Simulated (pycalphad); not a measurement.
CALPHAD calculation (pycalphad, COST 507 light-alloy database (1999)), 1 atm. No gas phase is included, though pure Al would boil below 2777 °C. The database dates from 1999; later assessments differ in places, in temperatures and in the compounds included. Diffusion is slow at the low end, where real alloys seldom reach equilibrium.

# W-29.2Al (at.%): equilibrium cooling sequence

```
T (°C)   phases above   phases below
------  -------------  -------------
1652.5   bcc + liquid     AL2W + bcc
1329.5     AL2W + bcc    AL7W3 + bcc
1306.9    AL7W3 + bcc  AL77W23 + bcc
1297.9  AL77W23 + bcc     AL4W + bcc
```

Changes were sought between steps of 75 K, so a narrower field can be missed. At the top of the range, 2777 °C, the alloy is not yet fully liquid: it holds bcc + liquid.

Database names, with the compositions (at.%) that they take in these runs: AL2W: Al 67 W 33; AL4W: Al 80 W 20.
